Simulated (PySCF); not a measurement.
Gas-phase reaction: 4 Ge(CH3)4 = 4 CH3GeH3 + 3 C3H8 + 3 C

Method: PySCF energies plus ideal-gas RRHO corrections (1 bar). † marks an energy on the PBE0/def2-TZVP geometry and frequencies. MP2 freezes the core. Open shells (unrestricted): C (multiplicity 3); the rest are closed-shell singlets. Spin-orbit splitting is ignored; it lowers the true energy and changes the entropy of C. B3LYP is the form with VWN-RPA correlation. Ge: all electrons, no relativistic terms. MP2 isn't extrapolated to the basis-set limit.

MP2/def2-SVP† gives ΔH°(298 K) = 2361 kJ.

### Question
What do ωB97X-V/def2-TZVP†, B3LYP/def2-TZVP†, BLYP/def2-TZVP† give?

### Answer
ωB97X-V/def2-TZVP†: 2423 kJ; B3LYP/def2-TZVP†: 2313 kJ; BLYP/def2-TZVP†: 2291 kJ. For scale, ΔH°(298 K) is 2361 kJ at this level, 2434 kJ at ωB97M-V/def2-TZVP†, and runs from 1673 to 2805 kJ over the 18 levels computed.
